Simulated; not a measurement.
A self-consistent single point of CdF₂ (I4mm, 3 atoms in the cell) with the unnamed code.

Computed with PBEsol, PAW files made with PBE (plane waves; the unnamed code).

```xyz
3
Lattice="0.0000 2.6869 2.6869 2.6869 0.0000 2.6869 2.6869 2.6869 0.0000" Properties=species:S:1:pos:R:3 pbc="T T T"
Cd     0.0000     0.0000     0.0500
F      1.3435     1.3435     1.3435
F      4.0304     4.0304     4.0304
```

Reference input (self-consistent single point, DFT, PBEsol, plane waves, PAW files made with PBE): basis.ecutwfc = 420 eV; kpoints.mp_grid.grid = 8 8 8; hamiltonian.xc = pbesol; hamiltonian.pseudopotentials = {kind: paw} (the program's default PAW files); scf.occupations.method = fermi_dirac; scf.occupations.width = 0.02 eV. This run's input differs from it in these lines:

Input for the unnamed code:
```diff
@@ -12,3 +12,3 @@
 kpoints:
-  mp_grid: { grid: [8, 8, 8] }
+  mp_grid: { grid: [5, 5, 5] }
 hamiltonian:
```

Output, abridged:

```
SCF iter   1: F=—  HF=-9791.455994 eV  |F-HF|=—  |Δ(HF+E_count)|=         —  Δρ=2.26e-1  dr2=1.69e1  ethr=3.10e-3  ⟨swp⟩=5.0  Hψ=1671  notcnv=0
all-band conjugate gradients solve this SCF's bands
preconditioner: auto → none
SCF iter   2: F=—  HF=-9787.470144 eV  |F-HF|=—  |Δ(HF+E_count)|=    3.99e0  Δρ=1.46e-1  dr2=5.08e0  ethr=3.10e-3  ⟨swp⟩=4.1  Hψ=1131  notcnv=0
   [... lines left out ...]
SCF iter   5: F=—  HF=-9785.930376 eV  |F-HF|=—  |Δ(HF+E_count)|=   3.40e-3  Δρ=7.50e-4  dr2=1.66e-4  ethr=1.09e-5  ⟨swp⟩=2.0  Hψ=754  notcnv=0
SCF iter   6: F=—  HF=-9785.930445 eV  |F-HF|=—  |Δ(HF+E_count)|=   6.96e-5  Δρ=4.30e-4  dr2=5.05e-5  ethr=4.87e-7  ⟨swp⟩=2.0  Hψ=616  notcnv=0
SCF iter   7: F=—  HF=-9785.930444 eV  |F-HF|=—  |Δ(HF+E_count)|=   1.09e-6  Δρ=1.03e-4  dr2=3.24e-6  ethr=1.49e-7  ⟨swp⟩=2.9  Hψ=635  notcnv=0
SCF iter   8: F=-9785.930443 eV  HF=-9785.930444 eV  |F-HF|=5.18e-8  |Δ(HF+E_count)|=   8.70e-7  Δρ=1.53e-5  dr2=7.44e-8  ethr=2.94e-10  ⟨swp⟩=3.6  Hψ=1787  notcnv=0
SCF 1 converged in 8 iterations: F = -9785.930443 eV  dr2 = 7.44e-8
Free energy (F): -9785.930443 eV
Internal energy: -9785.930443 eV  (E = F + TS)
E sigma→0 (E₀):  -9785.930443 eV
Fermi energy:    7.890238 eV
--- Forces (eV/Å), atoms counted from 1 ---
  atom   1  Cd    -0.00000000    -0.00000000    -0.25094769
  atom   2  F      0.00000000     0.00000000     0.12522404
  atom   3  F      0.00000000    -0.00000000     0.12522404
--- Stress (GPa, compression-positive) ---
        0.794577       0.000000       0.000000
        0.000000       0.794577       0.000000
        0.000000       0.000000       0.693341
  P = ⅓ Tr σ = 0.7608 GPa (7.608 kbar)
  The stress holds the Pulay correction. Without it, at fixed plane waves, as pw.x and ABINIT print it: P = 0.3186 GPa
```

The run converged in 8 iterations. Against the reference run the free energy is nearly the same (within 1 meV/atom), the pressure stays at 0.76 GPa, the largest force stays at 0.251 eV/Å and the gap on the mesh goes from 2.958 to 3.041 eV.

The starting cell has typed, rounded lattice constants, without a prior relaxation at this level. Its lattice was rescaled by up to half a per cent. One atom was moved a little off its site on purpose. The unnamed code's pressure includes its estimate of the finite-basis (Pulay) stress. Another mesh or the band path of this cell gives a smaller gap, so this value is not converged in the mesh.
